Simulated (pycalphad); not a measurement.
An equivalent pycalphad script:

```python
from pycalphad import Database, equilibrium, calculate, variables as v
import numpy as np
db = Database('COST507.tdb')
comps = ['ZN', 'CR', 'VA']
phases = ['BCC_A2', 'CRZN13', 'CRZN17', 'HCP_ZN', 'LIQUID']
eq = equilibrium(db, comps, phases, {v.X('CR'): 0.027, v.T: np.arange(1450, 349, -40), v.P: 101325, v.N: 1}, output=['HM', 'SM'])
```

Computed with pycalphad from the COST 507 light-alloy database (1999), at 1 atm. No gas phase is included, though pure Zn would boil below 1177 °C. The database dates from 1999; later assessments differ in places, in temperatures and in the compounds included. Phase fractions are per mole of atoms. Kinetics are ignored, which matters at the lower temperatures.

Results at three of the temperatures:

```
T = 1330.00 K, P = 101325 Pa, N = 1 mol of atoms
G = -88617 J/mol, H = 39094 J/mol, S = 96.02 J/(mol K)  (SER reference)
chemical potentials (J/mol): Zn -89168, Cr -68787
phase             fraction      x(Zn)      x(Cr)
LIQUID              1.0000     0.9730     0.0270
```

```
T = 730.00 K, P = 101325 Pa, N = 1 mol of atoms
G = -36438 J/mol, H = 15487 J/mol, S = 71.13 J/(mol K)  (SER reference)
chemical potentials (J/mol): Zn -36683, Cr -27623
phase             fraction      x(Zn)      x(Cr)
LIQUID              0.5254     0.9988     0.0012
CRZN17              0.4746     0.9444     0.0556
```

```
T = 450.00 K, P = 101325 Pa, N = 1 mol of atoms
G = -19690 J/mol, H = 3636 J/mol, S = 51.83 J/(mol K)  (SER reference)
chemical potentials (J/mol): Zn -19595, Cr -23107
phase             fraction      x(Zn)      x(Cr)
HCP_ZN              0.5140     1.0000   8.87e-07
CRZN17              0.4860     0.9444     0.0556
```

Changes of the phase set, refined by bisection:

| T (°C) | phases above | phases below |
|---|---|---|
| 768.5 | liquid | bcc + liquid |
| 488.3 | bcc + liquid | CRZN13 + liquid |
| 463.4 | CRZN13 + liquid | CRZN17 + liquid |
| 419.4 | CRZN17 + liquid | CRZN17 + hcp (Zn) |

Database names, with the compositions (at.%) that they take in these runs: CRZN17: Zn 94 Cr 6. HCP_ZN is hcp (Zn).
